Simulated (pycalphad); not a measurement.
Computed with pycalphad from the COST 507 light-alloy database (1999), at 1 atm. These are 1990s assessments: newer ones move some temperatures and phases. Diffusion is slow at the low end, where real alloys seldom reach equilibrium.

Molar enthalpy of Mg-4.15Al-0.82Li (at.%) in equilibrium (SER reference):

| T (K) | H (kJ/mol) | phases |
|---|---|---|
| 1050 | 30.07 | liquid |
| 1010 | 28.70 | liquid |
| 970 | 27.34 | liquid |
| 930 | 25.97 | liquid |
| 910 | 25.29 | liquid |
| 890 | 21.85 | liquid + hcp |
| 850 | 16.23 | hcp + liquid |
| 830 | 15.12 | hcp |
| 810 | 14.50 | hcp |
| 770 | 13.29 | hcp |
| 730 | 12.09 | hcp |
| 690 | 10.91 | hcp |
| 650 | 9.76 | hcp |
| 610 | 8.62 | hcp |
| 570 | 7.49 | hcp |
| 530 | 6.39 | hcp |
| 490 | 5.18 | hcp + ALMG_GAMMA + ALLI |
| 450 | 3.85 | hcp + ALMG_GAMMA + ALLI |
| 410 | 2.62 | hcp + ALMG_GAMMA + ALLI |
| 370 | 1.47 | hcp + ALMG_GAMMA + ALLI |

Cooling from 910 K to 830 K, across the freezing range, releases 10.2 kJ/mol, or 419 J/g. The slope is 34 J/(mol K) in the liquid and 31 J/(mol K) just below the solidus, where it includes any heat of precipitation. Liquidus 898 K, solidus 835 K. Changes were sought between steps of 20 K, so a narrower field can be missed.

Database names, with the compositions (at.%) that they take in these runs: ALMG_GAMMA: Mg 59 Al 41; ALLI: Al 51 Li 49.
